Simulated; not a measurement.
The J_ij computed for Ir/1 ML Ni on Ir(111), fcc site, 2 substrate layers.

Level of theory: r²SCAN; plane-wave spin-polarised DFT, collinear, PAW, exchange couplings from one run's states; PAW set soft_1. Settings: cutoff 500 eV, 14×14×1 k-mesh, Fermi-Dirac occupations, smearing width 0.1 eV, r2SCAN, search for lower states off, 22×22×1 mesh for the sums, bands up to c52, rigid moments, PAW set soft 1, starting moments 0 0 0.8 0 μB. The run is spin-polarised, with a total moment of 0.88 μB a cell. The program's warnings: stability check not made and structure snapped to symmetry. Functional: r²SCAN. The state is ferrimagnetic and need not be the lowest. Couplings at rigid moments, which can miss size and sign. The program's own search for lower states was off in the run that this rests on.

J_ij by shell of neighbours. Convention: E = -sum over ordered pairs i != j of J_ij e_i.e_j, unit vectors, each pair twice; J > 0 favours parallel moments.

```csv
from,to,distance (Å),count,J_ij (meV)
Ni3,Ni,2.71,6,3.51
Ni3,Ni,4.69,6,-0.0379
Ni3,Ni,5.42,6,-0.110
Ni3,Ni,7.17,12,-0.175
Ni3,Ni,8.13,6,0.0414
Ni3,Ni,9.38,6,-0.0366
```

In doubt: couplings from runs with rigid moments are approximate, which bears on exchange couplings and what follows from them.

**Question.** Describe the result.

The largest J_ij, 3.51 meV, joins Ni and Ni at 2.71 Å; values above a tenth of it reach out to 2.71 Å. The strongest coupling is positive, which favours parallel moments, and the two atoms that it joins are parallel in this run.

Wall times in the study that this comes from, which may hold more runs than are used here (r2SCAN, spin-polarised, NiIr3, cutoff 500 eV), all on 4 threads of Arm Neoverse V1, shared host:

| run | atoms | k-mesh | runs | wall time |
| --- | --- | --- | --- | --- |
| SCF | 4 | 14×14×1 | 1 | 58 s |
| SCF | 8 | 14×7×1 | 1 | 1.7 min |
| SCF, exchange couplings and bands, from a saved state | 4 | 14×14×1 | 12 | 53 s to 12 min each |
| SCF and magnetic anisotropy, from a saved state | 4 | 14×14×1 | 1 | 2 min |
| SCF, exchange couplings and bands, from a saved state | 8 | 14×7×1 | 1 | 12 min |
| SCF, exchange couplings and bands, from a saved state (altered settings) | 4 | 14×14×1 | 1 | 99 s |

Each time is that of one step. Some steps read the files of earlier runs, which need not all be listed here.

[Logs and program files are shortened in this print: banners, set-up blocks, solver, clock and traceback lines can be left out without a mark of their own.]

[Logs are printed without paths, hosts, clocks, repeated set-up lines and the standing remarks that a program may print on its own settings, such as how far it seeks lower states.]

[Hosts, paths, dates, database ids (printed as entryN), source tags and the programs' standing remarks are cut or masked in the printed files.]

[Where a cell is said to come from a database of computed structures, the database is the Materials Project.]
